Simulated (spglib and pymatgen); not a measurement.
```yaml
crystal:
  lattice:
    - [-2.11707, 2.11707, 5.07183]
    - [2.11707, -2.11707, 5.07183]
    - [2.11707, 2.11707, -5.07183]
  atoms:
    - { symbol: Ho, position: [0.00000, 0.00000, 0.00000] }
    - { symbol: Si, position: [0.38814, 0.38814, 0.00000] }
    - { symbol: Si, position: [0.61186, 0.61186, 0.00000] }
    - { symbol: Au, position: [0.25000, 0.75000, 0.50000] }
    - { symbol: Au, position: [0.75000, 0.25000, 0.50000] }
```

**Question.** Compute the reciprocal basis b1, b2, b3 (a_i·b_j = 2π δ_ij).

**Answer.** rows in 1/Å:
```
0.0000  1.4839  0.6194
1.4839  0.0000  0.6194
1.4839  1.4839  0.0000
```

Zone volume 2.728 Å⁻³.

**Question.** Reduce the Γ-centred 11×11×11 Monkhorst–Pack mesh by symmetry and time reversal: how many points are left?

**Answer.** 126 of 1331.

Structure: Materials Project mp-569013, relaxed with DFT. Worked out with spglib and pymatgen to 0.01 Å.
